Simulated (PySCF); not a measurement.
Gas-phase reaction: 4 C₃H₅ (allyl) → 3 C₄H₆ (butadiene) + H₂

Method: PySCF energies (xtb for GFN2) plus ideal-gas RRHO corrections (1 bar). The comparison is the NASA 1993 polynomial table, which mixes measured and estimated data. S°(298 K) at PBE0/def2-TZVP differs from the NASA 1993 table for C₃H₅ (allyl) (-17 J/mol/K); whether the harmonic model or the table's entry is off was not settled. † marks an energy on the PBE0/def2-TZVP geometry and frequencies; other levels use their own. MP2 and CCSD(T) freeze the core. Open shells (unrestricted): C₃H₅ (allyl) (multiplicity 2); the rest are closed-shell singlets. GFN2 has no spin-polarisation term. MP2 isn't extrapolated to the basis-set limit; its ΔH°(298 K) is -428.6 kJ in def2-SVP and -453.1 kJ in def2-TZVPP. CCSD(T) isn't extrapolated to the basis-set limit; its ΔH°(298 K) is -326.9 kJ in def2-SVP and -335.1 kJ in def2-TZVPP. The harmonic model lacks anharmonicity and excited electronic states, which grow with temperature; levels with a mode under 35 cm⁻¹ are left out. Internal rotation in C₄H₆ (butadiene) is treated as a harmonic vibration of one conformer, which makes the entropy rough. The table's entry may be an old estimate for C₃H₅ (allyl) (not checked at source). Warning, spin contamination: C₃H₅ (allyl) (CCSD(T)/def2-SVP†, MP2/def2-TZVPP†).

```tsv
level	ΔH°(298 K), kJ	minus table	ΔG°(2000 K), kJ
table	-346.0	-	-134.6
BLYP/def2-TZVP†	-297.1	48.9	-160.9
CCSD(T)/def2-SVP†	-326.9	19.1	-190.6
GFN2-xTB	-426.6	-80.6	-303.9
M06-2X/def2-TZVP†	-342.2	3.8	-205.9
MP2/def2-TZVPP†	-453.1	-107.1	-316.9
PBE/def2-SVP	-302.4	43.6	-166.1
PBE0/def2-QZVP†	-269.1	76.9	-132.9
```
